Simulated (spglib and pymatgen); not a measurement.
# SrGaSn: one structure

```cif
data_Ga4Sn4Sr4
_chemical_formula_sum 'Sr4 Ga4 Sn4'
_space_group_name_H-M_alt 'P63/mmc'
_space_group_IT_number 194
_space_group_name_Hall '-P 6c 2c'
_cell_length_a 4.56551
_cell_length_b 4.56551
_cell_length_c 18.96033
_cell_angle_alpha 90.000
_cell_angle_beta 90.000
_cell_angle_gamma 120.000
loop_
_atom_site_label
_atom_site_type_symbol
_atom_site_symmetry_multiplicity
_atom_site_Wyckoff_symbol
_atom_site_fract_x
_atom_site_fract_y
_atom_site_fract_z
_atom_site_occupancy
Sr1 Sr 2 a 0.00000 0.00000 0.00000 1
Sr2 Sr 2 b 0.00000 0.00000 0.25000 1
Ga1 Ga 4 f 0.33333 0.66667 0.16104 1
Sn1 Sn 4 f 0.66667 0.33333 0.11645 1
```

**Question.** Compute the powder pattern for Cu Kα radiation (λ = 1.54184 Å).

**Answer.** Simulated powder pattern, Cu Kα, λ = 1.54184 Å (kinematic, ideal powder, no thermal factors, no anomalous dispersion; the 30 strongest lines at most, above 1 %, up to 2θ = 90°):

```
2θ (°)  d (Å)  I/Imax (%)                      hkl
------  -----  ----------  -----------------------
9.33    9.480         3.1                   (0002)
18.72   4.740         9.5                   (0004)
22.98   3.871         1.4               (1 0 -1 1)
26.59   3.352          27               (1 0 -1 3)
29.42   3.036         100               (1 0 -1 4)
37.96   2.370         9.4                   (0008)
39.48   2.283          62               (1 1 -2 0)
40.36   2.235          29               (1 0 -1 7)
44.03   2.057         6.1               (1 1 -2 4)
44.57   2.033         2.1               (1 0 -1 8)
48.23   1.887         5.2               (2 0 -2 3)
49.99   1.825          23               (2 0 -2 4)
55.92   1.644          18               (1 1 -2 8)
57.73   1.597         9.9               (2 0 -2 7)
58.41   1.580          13   (1 0 -1 11)+(0 0 0 12)
63.39   1.467         4.0              (1 0 -1 12)
64.02   1.454         4.3               (2 1 -3 3)
65.49   1.425          20               (2 1 -3 4)
71.60   1.318          10               (3 0 -3 0)
72.20   1.308         9.9               (2 1 -3 7)
72.80   1.299         7.5  (2 0 -2 11)+(1 1 -2 12)
74.76   1.270         1.2               (3 0 -3 4)
77.31   1.234         2.3              (2 0 -2 12)
79.63   1.204         3.5              (1 0 -1 15)
82.89   1.165         1.2              (1 1 -2 14)
84.03   1.152         5.6               (3 0 -3 8)
84.98   1.141         6.5               (2 2 -4 0)
85.55   1.135         1.1              (1 0 -1 16)
86.12   1.129         8.5              (2 1 -3 11)
```

Structure: Materials Project mp-8914, relaxed with DFT. (spglib and pymatgen; tolerance 0.01 Å.)
